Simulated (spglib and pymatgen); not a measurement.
Na2MoO4: one structure

Space group Fd-3m, origin choice 1 (No. 227); a = 9.031 Å, b = 9.031 Å, c = 9.031 Å, α = 90.00°, β = 90.00°, γ = 90.00°

| atom | site | symmetry | x | y | z |
|---|---|---|---|---|---|
| Na | 16d | .-3m | 0.6250 | 0.6250 | 0.6250 |
| Mo | 8a | -43m | 0.0000 | 0.0000 | 0.0000 |
| O | 32e | .3m | 0.3633 | 0.3633 | 0.3633 |

### Question
Which lines does a powder of this crystal give with neutron radiation (λ = 1.5401 Å)?

### Answer
Simulated powder pattern, neutron, λ = 1.5401 Å (kinematic, ideal powder, no thermal factors, coherent scattering alone; the 30 strongest lines at most, above 1 %, up to 2θ = 90°):

```json
[
 {"2θ (°)": "16.99", "d (Å)": "5.214", "I/Imax (%)": "6.8", "hkl": "(111)"},
 {"2θ (°)": "27.91", "d (Å)": "3.193", "I/Imax (%)": "15", "hkl": "(220)"},
 {"2θ (°)": "32.85", "d (Å)": "2.723", "I/Imax (%)": "37", "hkl": "(311)"},
 {"2θ (°)": "34.36", "d (Å)": "2.607", "I/Imax (%)": "30", "hkl": "(222)"},
 {"2θ (°)": "39.88", "d (Å)": "2.258", "I/Imax (%)": "39", "hkl": "(400)"},
 {"2θ (°)": "43.64", "d (Å)": "2.072", "I/Imax (%)": "2.3", "hkl": "(331)"},
 {"2θ (°)": "49.38", "d (Å)": "1.844", "I/Imax (%)": "8.1", "hkl": "(422)"},
 {"2θ (°)": "52.60", "d (Å)": "1.738", "I/Imax (%)": "17", "hkl": "(333)+(511)"},
 {"2θ (°)": "57.68", "d (Å)": "1.597", "I/Imax (%)": "100", "hkl": "(440)"},
 {"2θ (°)": "60.59", "d (Å)": "1.527", "I/Imax (%)": "3.7", "hkl": "(531)"},
 {"2θ (°)": "65.27", "d (Å)": "1.428", "I/Imax (%)": "3.7", "hkl": "(620)"},
 {"2θ (°)": "67.99", "d (Å)": "1.377", "I/Imax (%)": "9.9", "hkl": "(533)"},
 {"2θ (°)": "68.89", "d (Å)": "1.362", "I/Imax (%)": "22", "hkl": "(622)"},
 {"2θ (°)": "72.42", "d (Å)": "1.304", "I/Imax (%)": "17", "hkl": "(444)"},
 {"2θ (°)": "75.02", "d (Å)": "1.265", "I/Imax (%)": "12", "hkl": "(551)+(711)"},
 {"2θ (°)": "79.30", "d (Å)": "1.207", "I/Imax (%)": "14", "hkl": "(642)"},
 {"2θ (°)": "81.83", "d (Å)": "1.176", "I/Imax (%)": "49", "hkl": "(731)+(553)"},
 {"2θ (°)": "86.02", "d (Å)": "1.129", "I/Imax (%)": "27", "hkl": "(800)"},
 {"2θ (°)": "88.52", "d (Å)": "1.103", "I/Imax (%)": "7.5", "hkl": "(733)"}
]
```

Coordinates from mp-18852 of the Materials Project (computed, not measured). Analysis: spglib and pymatgen, 0.01 Å.
